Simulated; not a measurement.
# KScS2: optical spectrum from first principles

Aim: the dielectric function of KScS2, and the optical constants that follow from it.

Main program and level: unnamed code; DFT, PBE, plane-wave PAW, default files, scalar-relativistic, independent-particle optical response without local fields.

Most raw output is cut from this account.

### 1. Set-up

It takes space group R-3m (No. 166, trigonal). Conventional cell: a = 3.811 Å, b = 3.811 Å, c = 21.719 Å, α = 90.00°, β = 90.00°, γ = 120.00°. Sc has 6 S at 2.61 Å nearest. K has 6 S at 3.13 Å nearest. Nearest to S lie 3 Sc at 2.61 Å and 3 K at 3.13 Å. Farther neighbours and most contacts between anions are not listed.

### 2. Ground state and bands

The self-consistent density comes first; it also tells whether there is a gap, which decides the occupations and the need for a Drude term.

This step: DFT, PBE, plane-wave PAW, default files, scalar-relativistic, ground state.

The input, input.yaml:

```yaml
crystal:
  lattice:
    - [1.9053, 1.1000254679, 7.2396666667]
    - [-1.9053, 1.1000254679, 7.2396666667]
    - [0.0, -2.2000509358, 7.2396666667]
  atoms:
    - { symbol: Sc, position: [0.5, 0.5, 0.5] }
    - { symbol: K, position: [0.0, 0.0, 0.0] }
    - { symbol: S, position: [0.76887, 0.76887, 0.76887] }
    - { symbol: S, position: [0.23113, 0.23113, 0.23113] }
kpoints:
  mp_grid: { grid: [7, 7, 7] }
  band_path:
    path:
      - [[0.0, 0.0, 0.0], [0.5, 0.0, 0.0], [0.5, 0.18205803, -0.18205803]]
      - [[0.81794197, 0.5, 0.18205803], [0.5, 0.5, 0.5], [0.0, 0.0, 0.0], [0.34102901, 0.0, -0.34102901]]
      - [[0.65897099, 0.34102901, 0.0], [0.5, 0.5, 0.0], [0.65897099, 0.65897099, 0.18205803], [0.5, 0.5, 0.5]]
      - [[0.5, 0.0, 0.0], [0.81794197, 0.34102901, 0.34102901]]
    npoints: 6
scf:
  occupations: { method: fermi_dirac, width: 0.05 }
  n_extra_bands: 8
hamiltonian:
  xc: pbe
  pseudopotentials: { kind: paw }
output:
  forces: true
  stress: true
  populations: true
  write_bands: true
  write_density: true
  write_potential: true
  elf: true
  volumetric_format: npy
```

Started as:

```sh
> dft run input.yaml --threads 4 --pin off --max-ram 8192MiB --backend cpu --events-out ev --progress --plain --runs-dir out
```

It took 2.4 s on 4 threads of Arm Neoverse V1, shared host; peak memory 0.44 GiB; 8.9 s of CPU time.

Read-outs, printed or worked out from the files:

```
free energy                  : -5484.7996 eV
Fermi energy                 : 7.040 eV
gap by band count            : 1.782 eV
electrons                    : 32
symmetry operations          : 12
pressure                     : 1.248 GPa
volume                       : 91.04 Å³
gap on the path              : 1.745 eV
least direct gap on the path : 2.467 eV
```

There is a gap, 1.74 eV on the path, so no carriers' term is needed. The cell is left with a pressure of 1.2 GPa and forces up to 0.03 eV/Å, as it stands unrelaxed at this level.

The electronic bands at the labelled points (eV, zero at the Fermi level; v1 is the highest filled band, c1 the lowest empty one):

```tsv
point	v4	v3	v2	v1	c1	c2	c3	c4
Γ	-2.63	-1.31	-0.88	-0.88	1.59	1.59	1.82	3.10
halfway	-2.77	-2.51	-1.57	-1.42	1.40	2.27	2.42	3.10
L	-2.50	-2.42	-2.38	-2.02	1.16	2.55	2.62	3.81
halfway	-2.88	-2.61	-2.32	-2.32	1.67	2.48	2.50	3.41
B1	-3.51	-2.58	-2.38	-2.36	1.85	2.39	2.47	3.59
jump to B	-3.51	-2.58	-2.38	-2.36	1.85	2.39	2.47	3.59
halfway	-2.61	-2.55	-1.89	-1.52	1.73	1.78	2.60	3.13
Z	-2.59	-2.21	-0.98	-0.98	1.61	1.61	2.08	3.64
halfway	-2.61	-1.74	-0.93	-0.93	1.60	1.60	1.98	3.39
Γ	-2.63	-1.31	-0.88	-0.88	1.59	1.59	1.82	3.10
halfway	-3.00	-2.60	-2.00	-1.54	1.80	2.03	2.60	3.09
X	-3.55	-2.58	-2.39	-2.36	1.86	2.42	2.45	3.55
jump to Q	-3.55	-2.58	-2.39	-2.36	1.86	2.42	2.45	3.55
halfway	-2.85	-2.55	-2.33	-2.13	1.35	2.50	2.51	3.58
F	-2.65	-2.49	-1.99	-1.93	0.87	2.54	2.62	3.70
halfway	-2.64	-2.48	-2.00	-1.93	0.88	2.54	2.62	3.70
P1	-2.63	-2.48	-2.03	-1.94	0.93	2.54	2.62	3.72
halfway	-2.52	-2.46	-1.54	-1.51	1.28	2.24	2.45	2.99
Z	-2.59	-2.21	-0.98	-0.98	1.61	1.61	2.08	3.64
jump to L	-2.50	-2.42	-2.38	-2.02	1.16	2.55	2.62	3.81
halfway	-2.57	-2.44	-2.23	-1.99	1.08	2.55	2.62	3.81
P	-2.63	-2.48	-2.03	-1.94	0.93	2.54	2.62	3.72
```

ELF in the ac plane of the conventional cell at fractional y = 0.000, with atoms of Sc and K and S within 0.2 Å of it. It is the smooth field of the valence electrons, not physical close to the nuclei.

Ten even steps from '_' (0.01) to '@' (0.85), each cell a mean:
```
@@@@%%**::____..__..--##@@@@
........--++####**++::......
____..==**%%@@@@%%##++::____
::::......::::::::::......::
%%%%%%##==..____..::++##%%%%
::++@@@@%%++::..--##@@@@%%==
@@@@@@##==::____..::++%%@@@@
--::..__..::--==--..____::--
__________..::::::..________
____..::==++++++++==--::..__
......--**%%%%%%%%##++::....
==****--..::====--::..==**++
++**++::::==++++++--::--++++
____..==**%%%%@@%%%%**--..__
____..::------==----::..____
__________::----::..________
++==::..__..::--::......--==
@@@@@@%%**::____..==##@@@@@@
::++@@@@%%++....--##@@@@%%==
%%%%##++--..______..==**##%%
........::----------::......
____..==##%%@@@@@@%%++::..__
--::....::==****++--....::--
%%@@@@##--________..++%%@@@@
```

Electrostatic potential energy in the ac plane of the conventional cell at fractional y = 0.000, with atoms of Sc and K and S within 0.2 Å of it. With pseudopotentials it is smooth inside the atoms' cores, unlike the true potential.

Ten even steps from '_' (-29 eV) to '@' (11 eV), each cell a mean:
```
..::==##%%@@@@@@@@@@%%**--..
@@@@@@@@@@@@@@@@@@@@@@@@@@@@
@@@@@@@@@@@@%%%%@@@@@@@@@@@@
@@@@@@@@%%%%%%##%%%%@@@@@@@@
++++##%%%%%%%%%%%%%%@@%%**++
..__..**@@@@@@@@@@@@%%==____
****%%@@@@@@@@@@@@@@@@%%##**
@@@@@@@@@@%%%%%%%%%%@@@@@@@@
@@@@@@@@@@%%%%%%%%@@@@@@@@@@
@@@@@@@@@@@@@@@@@@@@@@@@@@@@
##%%%%@@@@@@@@@@@@@@@@@@%%%%
____::++%%@@@@@@@@%%##==..__
....--**%%@@@@@@@@%%##++::..
%%%%@@@@@@@@@@@@@@@@@@@@@@%%
@@@@@@@@@@@@@@@@@@@@@@@@@@@@
@@@@@@@@@@%%%%%%%%%%@@@@@@@@
@@@@@@@@@@%%%%%%%%@@@@@@@@@@
====**%%@@@@@@@@@@@@@@%%**==
..__..**@@@@@@@@@@@@%%==____
**##%%@@%%%%%%##%%%%@@%%%%##
@@@@@@@@@@%%%%%%%%%%@@@@@@@@
@@@@@@@@@@@@@@%%@@@@@@@@@@@@
%%%%@@@@@@@@@@@@@@@@@@@@%%%%
____::**%%@@@@@@@@@@%%++..__
```

### 3. Spectrum

With the density converged, the vertical transitions are summed over the zone.

This step: DFT, PBE, plane-wave PAW, default files, scalar-relativistic, independent-particle optical response without local fields.

input.yaml, the sections that differ from step 2:

```yaml
kpoints:
  mp_grid: { grid: [7, 7, 7] }
scf:
  occupations: { method: fixed }
output:
  optics:
    e_range: [0, 20]
    de: 0.05
    sigma: 0.1
    nscf_kmesh: { grid: [8, 8, 8] }
    bands: { spectra_wanted_up_to: 20 }
# crystal, hamiltonian: as in step 2
```

Run time: 54 s. Hardware: 4 threads; peak memory 1.3 GiB.

Read-outs, printed or worked out from the files:

- electronic dielectric constant ε∞, mean over x, y and z (by symmetry where fewer were run): 6.388
- absorption onset, first axis (α over 10⁴ cm⁻¹, or the direct gap if that lies higher): 2.467 eV
- main peak of Im epsilon, first axis: 2.926 eV
- centre of weight of the strongest loss peak in the window: 15.38 eV
- photocurrent from vertical transitions in a film 500 nm thick on a perfect mirror (two passes), AM1.5G, no front reflection, all carriers collected: 6.606 mA/cm²
- least direct gap on the mesh: 2.467 eV
- bands summed: 58
- spectra valid up to: 26.30 eV
- program's estimate of the k-sum error in Im epsilon: 0.08 %
- electrons in the f-sum: 23.98

The Im ε has structure finer than the step of the table below, so its rows give means over 0.5 eV, whole bins alone (the curve runs from 0 to 20 eV). Peaks (eV: height): E ∥ x or y 2.95: 12.7, 4.60: 10.1, 7.60: 5.03; E ∥ z 3.25: 4.33, 4.80: 10.1, 6.95: 5.78, 7.60: 7.50.

Im ε against photon energy; means over each step:

```tsv
photon energy (eV)	E ∥ x or y	E ∥ z
2.0	5.3e-5	0
2.5	2.53	0.403
3.0	11.2	3.77
3.5	4.57	3.76
4.0	3.57	3.26
4.5	8.45	6.04
5.0	7.48	8.02
5.5	6.82	5.93
6.0	5.70	4.48
6.5	3.35	4.70
7.0	2.75	5.19
7.5	4.29	6.14
8.0	3.76	5.39
8.5	2.75	3.66
9.0	3.21	3.43
9.5	3.19	3.07
10.0	3.02	2.96
10.5	2.15	2.27
11.0	2.24	2.25
11.5	2.17	2.32
12.0	2.02	2.03
12.5	1.94	1.91
13.0	1.60	1.66
13.5	1.24	1.23
14.0	0.955	0.709
14.5	0.816	0.628
15.0	0.662	0.702
15.5	0.640	0.613
16.0	0.508	0.458
16.5	0.505	0.443
17.0	0.567	0.547
17.5	0.609	0.367
18.0	0.914	0.404
18.5	0.938	0.408
19.0	0.969	0.415
19.5	0.540	0.556
```

Table of Re ε by photon energy:

```tsv
photon energy (eV)	E ∥ x or y	E ∥ z
0.0	6.74	5.68
0.5	6.83	5.72
1.0	7.10	5.87
1.5	7.66	6.17
2.0	8.89	6.72
2.5	13.9	8.24
3.0	6.71	7.97
3.5	2.78	6.2
4.0	6.40	6.17
4.5	7.24	9.66
5.0	1.33	2.44
5.5	1.32	2.95
6.0	0.636	1.98
6.5	-0.668	3.12
7.0	1.13	1.66
7.5	2.00	3.11
8.0	-0.00800	-0.846
8.5	0.393	-0.681
9.0	1.06	-0.324
9.5	0.00497	-0.344
10.0	-0.409	-0.539
10.5	-0.259	-0.291
11.0	0.0676	-0.00448
11.5	-0.228	-0.315
12.0	-0.0571	-0.147
12.5	-0.498	-1.07
13.0	-0.429	-0.244
13.5	-0.424	-0.928
14.0	-0.313	-0.448
14.5	-0.188	-0.113
15.0	0.0548	0.122
15.5	0.165	-0.0143
16.0	0.271	0.195
16.5	0.540	0.346
17.0	0.548	0.437
17.5	0.707	0.476
18.0	0.972	0.644
18.5	0.477	0.699
19.0	0.461	0.905
19.5	0.305	1.13
20.0	0.897	1.16
```

The reflectivity at normal incidence has structure finer than the step of the table below, so its rows give means over 0.5 eV, whole bins alone (the curve runs from 0 to 20 eV). Peaks (eV: height): E ∥ x or y 2.90: 40.8, 4.65: 36.5, 5.80: 35.6, 6.30: 38.3, 7.70: 28.0, 10.05: 28.1, 13.25: 28.7; E ∥ z 4.80: 36.5, 5.75: 31.0, 7.00: 27.9, 7.90: 36.7, 10.30: 30.1, 12.50: 36.5, 13.65: 41.3.

The reflectivity at normal incidence by photon energy; means over each step:

```tsv
photon energy (eV)	E ∥ x or y (%)	E ∥ z (%)
0.5	19.9	16.9
1.0	20.7	17.3
1.5	22.1	18.2
2.0	24.9	19.7
2.5	33.1	23.8
3.0	39.6	26.4
3.5	22.9	23.1
4.0	22.7	22.4
4.5	33.8	30.6
5.0	33.1	32.9
5.5	32.2	27.4
6.0	33.3	23.3
6.5	29.3	22.7
7.0	16.5	25.8
7.5	23.0	28.8
8.0	27.1	35.4
8.5	20.4	30.7
9.0	19.6	27.0
9.5	23.9	26.8
10.0	26.7	27.7
10.5	23.3	25.8
11.0	20.0	21.7
11.5	22.5	25.0
12.0	20.7	23.5
12.5	25.6	30.8
13.0	26.3	25.9
13.5	27.3	38.7
14.0	25.5	35.3
14.5	22.7	23.9
15.0	16.9	15.8
15.5	13.0	18.6
16.0	9.60	12.5
16.5	4.60	7.16
17.0	4.18	6.49
17.5	3.08	4.79
18.0	4.67	2.50
18.5	7.23	1.97
19.0	8.82	1.19
19.5	7.59	1.68
```

The loss function −Im 1/ε at q → 0 has structure finer than the step of the table below, so its rows give means over 1 eV, whole bins alone (the curve runs from 0 to 20 eV). Peaks (eV: height): E ∥ x or y 6.6: 0.376, 15.9: 1.64, 19.5: 1.47; E ∥ z 14.5: 1.64, 15.9: 2.03, 17.2: 1.44.

Loss function −Im 1/ε at q → 0 against energy loss; means over each step:

```tsv
energy loss (eV)	E ∥ x or y	E ∥ z
1	0	0
2	5.2e-4	3.0e-5
3	0.0767	0.0429
4	0.0830	0.0580
5	0.118	0.107
6	0.183	0.169
7	0.292	0.159
8	0.271	0.186
9	0.308	0.296
10	0.354	0.352
11	0.454	0.437
12	0.484	0.450
13	0.592	0.538
14	0.936	1.01
15	1.44	1.47
16	1.40	1.75
17	0.814	1.21
18	0.630	0.726
19	0.961	0.442
```

The refractive index n and extinction k by photon energy:

```tsv
photon energy (eV)	n, E ∥ x or y	k, E ∥ x or y	n, E ∥ z	k, E ∥ z
0	2.60	0	2.38	0
1	2.66	0	2.42	0
2	2.98	0	2.59	0
3	3.23	1.93	2.90	0.666
4	2.60	0.612	2.57	0.649
5	2.11	1.76	2.30	1.69
6	1.73	1.54	1.80	1.12
7	1.41	0.919	1.94	1.45
8	1.38	1.38	1.48	1.74
9	1.50	1.10	1.26	1.39
10	1.17	1.33	1.15	1.36
11	1.08	1.05	1.04	1.04
12	0.987	1.02	0.950	1.02
13	0.797	1.03	0.848	0.981
14	0.562	0.793	0.426	0.793
15	0.586	0.537	0.640	0.536
16	0.644	0.379	0.581	0.377
17	0.811	0.331	0.773	0.401
18	1.08	0.450	0.835	0.233
19	0.895	0.583	0.974	0.210
20	1.02	0.368	1.17	0.454
```

At chosen wavelengths:

```tsv
wavelength (nm)	n xy	k xy	R (%) xy	1/α xy	n z	k z	R (%) z	1/α z
1550	2.64	0.000	20.3	over 1 mm	2.41	0.000	17.1	over 1 mm
1064	2.69	0.000	21.0	over 1 mm	2.44	0.000	17.5	over 1 mm
800	2.78	0.000	22.2	over 1 mm	2.49	0.000	18.2	over 1 mm
450	4.00	1.078	38.8	33 nm	3.16	0.368	27.5	97 nm
405	3.00	1.985	39.8	16 nm	2.88	0.675	25.7	48 nm
365	1.94	1.323	25.3	22 nm	2.62	0.751	23.3	39 nm
248	2.11	1.764	34.0	11 nm	2.30	1.690	33.1	12 nm
```

Rows near the edge hang on the gap, which this functional as a rule makes too small, and phonon-assisted absorption is left out.

Through 1 µm of it, D65 light comes out yellow (x = 0.462, y = 0.508; 52 % transmitted). A larger true gap would move the edge to shorter wavelengths and change the colour.

At 1064 nm the birefringence n(z) − n(x) is -0.252: the crystal is uniaxial negative at this level.

The f-sum over the summed bands holds 24.0 of the cell's 32 electrons outside the frozen cores, 16 of which lie in bands more than 12 eV below the Fermi level, whose transitions come at higher energies. Up to 20 eV the strength has a mean oscillator energy of 6.5 eV, well above the main peak, so higher transitions carry much of it.

### 4. Static response with local fields

A static field by perturbation theory: the induced potential is included, and the Born charges come with it.

This step: DFT, PBE, plane-wave PAW, default files, scalar-relativistic, static field response by perturbation theory with local fields.

Changes to input.yaml since step 3:

```diff
@@ -17,8 +17,2 @@
   pseudopotentials: { kind: paw }
-output:
-  optics:
-    e_range: [0, 20]
-    de: 0.05
-    sigma: 0.1
-    nscf_kmesh: { grid: [8, 8, 8] }
-    bands: { spectra_wanted_up_to: 20 }
+dielectric: {}
```

Elapsed: 61 s, on 4 threads; peak memory 1.2 GiB; 4 min of CPU time.

Read-outs, printed or worked out from the files:

| Item | Value |
| --- | --- |
| electronic dielectric constant ε∞, mean over x, y and z (by symmetry where fewer were run) | 5.639 |

ε∞ with local fields:

```
6.29 0.00 0.00
0.00 6.29 0.00
0.00 0.00 4.34
```

Diagonal elements. Born, by row:

```tsv
atom	Z*xx (e)	Z*yy (e)	Z*zz (e)
Sc1	4.461	4.461	1.544
K2	0.998	0.998	1.87
S3	-2.729	-2.729	-1.707
S4	-2.729	-2.729	-1.707
```

Mean Born charges are Sc +3.49, K +1.29 and S -2.39, against formal valences of +3, +1 and -2. They are far from isotropic: Sc has +4.46, +4.46 and +1.54 along x, y and z.

### 5. Outcome

- gap on the path: 1.74 eV
- least direct gap on the path: 2.47 eV
- electronic dielectric constant ε∞, mean over x, y and z (by symmetry where fewer were run) (independent particles): 6.39
- absorption onset, first axis (α over 10⁴ cm⁻¹, or the direct gap if that lies higher): 2.47 eV
- main peak of Im epsilon, first axis: 2.93 eV
- centre of weight of the strongest loss peak in the window, first axis: 15.4 eV
- photocurrent from vertical transitions in a film 500 nm thick on a perfect mirror (two passes), AM1.5G, no front reflection, all carriers collected: 6.61 mA/cm²
- electronic dielectric constant ε∞, mean over x, y and z (by symmetry where fewer were run) (static response with local fields): 5.64

At this level (PBE, independent particles) KScS2 has a mean ε∞ = 6.39 (5.64 with local fields) and n = 2.64 at 1550 nm (E ∥ x); absorption sets in near 2.5 eV, and Im ε peaks at 2.9 eV (E ∥ x). The gap is indirect (1.74 eV), so absorption without phonons can begin only at the direct gap of 2.47 eV. Lines 0.1 eV wide carry a tail of absorption under the direct gap, past the threshold already at 2.41 eV. Absorption passes 10⁴ cm⁻¹ from the direct gap on, 2.47 eV, inside the visible range. The strongest loss structure up to 20 eV has its centre of weight at 15.4 eV; a free-electron gas of the 24.0 electrons in the f-sum would put its plasmon at 19.1 eV. The f-sum over the summed bands holds 24.0 of the cell's 32 electrons outside the frozen cores, 16 of which lie in bands more than 12 eV below the Fermi level, whose transitions come at higher energies. Up to 20 eV the strength has a mean oscillator energy of 6.5 eV, well above the main peak, so higher transitions carry much of it. Through 1 µm of it, D65 light comes out yellow (x = 0.462, y = 0.508; 52 % transmitted). A larger true gap would move the edge to shorter wavelengths and change the colour. At 1064 nm the birefringence n(z) − n(x) is -0.252: the crystal is uniaxial negative at this level. In the base spectrum excitons and phonon-assisted transitions are missing, and so are local fields; PBE gaps are as a rule too small, which pulls the onset down and ε∞ up. In the base run ε includes the program's bounded estimate of what the bands above those summed add. Besides steps told in other documents, this task had 1 step that ran out of time; those not told in a step above aren't shown.

[Logs are printed without paths, hosts, clocks, repeated set-up lines and the standing remarks that a program may print on its own settings, such as how far it seeks lower states.]

[Hosts, paths, dates, database ids (printed as entryN), source tags and the programs' standing remarks are cut or masked in the printed files.]
